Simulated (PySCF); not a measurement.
Lewis adducts of Ga(H)3. Isolated molecules, 0 K electronic values unless said otherwise. One relaxed conformer stands for each flexible species; it need not be the lowest. Strings in code marks are SMILES.

All values below come from PBE-D3(BJ)/def2-TZVP // PBE0-D3(BJ)/def2-SVP (PySCF 2.14.0). 

```csv
species,HOMO (eV),S1 oscillator strength,LUMO (eV)
free Lewis acid (`[GaH3]`),-7.34,–,-2.65
adduct with O(CH3)2 ([Ga(H)3(O(CH3)2)]),-6.33,[?],-0.76
adduct with CO ([Ga(H)3(CO)]),-7.15,[?],-3.07
adduct with pyridine,-5.99,0.046,-2.86
free base NCH (`C#N`),-8.99,0.000,[?]
free base CH3CN (`CC#N`),-8.07,[?],-0.27
```

**Question.** Complete the blanks.

**Answer.** 
- adduct with O(CH3)2 ([Ga(H)3(O(CH3)2)]), S1 oscillator strength: 0.005
- adduct with CO ([Ga(H)3(CO)]), S1 oscillator strength: 0.000
- free base NCH (`C#N`), LUMO (eV): -0.93
- free base CH3CN (`CC#N`), S1 oscillator strength: 0.000
